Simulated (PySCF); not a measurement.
Tautomers of CC(=O)CC#N. All species are isolated molecules in the gas phase. One relaxed conformer stands for each flexible species; it need not be the lowest. Strings in code marks are SMILES.

The T1 excitation (TDA) from two functionals at the same geometries (CAM-B3LYP-D3(BJ)/def2-TZVP), both in PySCF: PBE-D3(BJ)/def2-TZVP and TPSSh-D3(BJ)/def2-TZVP. Excitations are Tamm–Dancoff values on a coarser integration grid. The basis has no diffuse functions, so Rydberg states are missing or too high.

```csv
species,PBE-D3(BJ)/def2-TZVP (eV),TPSSh-D3(BJ)/def2-TZVP (eV)
`CC(=O)CC#N`,3.77,3.95
`C=C(O)CC#N`,4.38,4.39
`C(#N)/C=C(\O)C`,3.78,3.80
`C/C(O)=C\C#N`,3.72,3.73
```

Over these rows, drawn at random from the members with no instability flagged (it was tested for open shells, ions and some series alone), PBE minus TPSSh-D3(BJ): mean -0.05 eV, from -0.18 eV to 0.00 eV.
